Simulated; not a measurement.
Input and output of a self-consistent single point for Al3Sc (P4mm, 4 atoms in the cell) (unnamed code).

Computed with PBE, PAW files (plane waves; the unnamed code).

The change in words: lattice scaled by 0.98; basis.ecutwfc: 420 eV → 295 eV. Reference geometry:
```xyz
4
Lattice="4.0877 0.0000 0.0000 0.0000 4.0877 0.0000 0.0000 0.0000 4.0877" Properties=species:S:1:pos:R:3 pbc="T T T"
Sc     0.0000     0.0000     0.0500
Al     0.0000     2.0438     2.0438
Al     2.0438     0.0000     2.0438
Al     2.0438     2.0438     0.0000
```

Reference input (self-consistent single point, DFT, PBE, plane waves, PAW files): basis.ecutwfc = 420 eV; kpoints.mp_grid.grid = 8 8 8; hamiltonian.xc = pbe; hamiltonian.pseudopotentials = {kind: paw} (the program's default PAW files); scf.occupations.method = fermi_dirac; scf.occupations.width = 0.1 eV. This run's input differs from it in these lines:

Input for the unnamed code:
```diff
@@ -3,5 +3,5 @@
   lattice:
-    - [4.087700, 0.000000, 0.000000]
-    - [0.000000, 4.087700, 0.000000]
-    - [0.000000, 0.000000, 4.087700]
+    - [4.005946, 0.000000, 0.000000]
+    - [0.000000, 4.005946, 0.000000]
+    - [0.000000, 0.000000, 4.005946]
   atoms:
@@ -12,3 +12,3 @@
 basis:
-  ecutwfc: 420.0
+  ecutwfc: 295.0
 kpoints:
```

Output (repeated stretches shortened):

```
SCF iter   1: F=—  HF=-3750.290031 eV  |F-HF|=—  |Δ(HF+E_count)|=         —  Δρ=2.79e-2  dr2=9.80e-1  ethr=3.10e-3  ⟨swp⟩=5.4  Hψ=5470  notcnv=0
all-band conjugate gradients solve this SCF's bands
preconditioner: auto → Kerker (q_TF=auto, 2.246 Å⁻¹)
SCF iter   2: F=—  HF=-3750.087441 eV  |F-HF|=—  |Δ(HF+E_count)|=   2.03e-1  Δρ=1.76e-2  dr2=2.99e-1  ethr=3.10e-3  ⟨swp⟩=2.0  Hψ=1882  notcnv=0
   [... lines left out ...]
SCF iter   6: F=—  HF=-3749.950158 eV  |F-HF|=—  |Δ(HF+E_count)|=   8.00e-6  Δρ=1.47e-5  dr2=1.20e-7  ethr=5.99e-8  ⟨swp⟩=2.3  Hψ=1481  notcnv=0
SCF iter   7: F=-3749.950158 eV  HF=-3749.950158 eV  |F-HF|=1.04e-9  |Δ(HF+E_count)|=   4.51e-9  Δρ=2.79e-6  dr2=4.20e-9  ethr=5.00e-10  ⟨swp⟩=3.8  Hψ=3368  notcnv=0
the search or the solves at the SCF's close seem to have found levels that the self-consistency loop had missed (the run counts 4) …
SCF 1 converged in 7 iterations: F = -3749.950158 eV  dr2 = 4.20e-9
Free energy (F): -3749.950158 eV
Internal energy: -3749.908893 eV  (E = F + TS)
E sigma→0 (E₀):  -3749.929526 eV
Entropy (-TS):   -0.041265 eV (-10.316 meV/atom)
Fermi energy:    9.899792 eV
--- Forces (eV/Å), atoms counted from 1 ---
  atom   1  Sc    -0.00000000     0.00000000    -0.56981896
  atom   2  Al     0.00000000     0.00000000     0.25914320
  atom   3  Al     0.00000000     0.00000000     0.25914320
  atom   4  Al     0.00000000     0.00000000     0.05153201
--- Stress (GPa, compression-positive) ---
        7.770339       0.000000      -0.000000
        0.000000       7.770339       0.000000
       -0.000000       0.000000       7.777018
  P = ⅓ Tr σ = 7.7726 GPa (77.726 kbar)
  The stress holds the Pulay correction. Without it, at fixed plane waves, as pw.x and ABINIT print it: P = 6.2648 GPa
```

The run converged in 7 iterations. Against the reference run the free energy goes up by 48.3 meV/atom, the pressure goes from 1.31 to 7.77 GPa and the largest force goes from 0.485 to 0.570 eV/Å.

The starting cell has typed, rounded lattice constants, without a prior relaxation at this level. Its lattice was rescaled by up to half a per cent. One atom was moved a little off its site on purpose. For this run, on top of that: lattice scaled by 0.98. The unnamed code's pressure includes its estimate of the finite-basis (Pulay) stress. Without the estimate this run gives 6.26 GPa. The cutoff lies below the one recommended for these files.
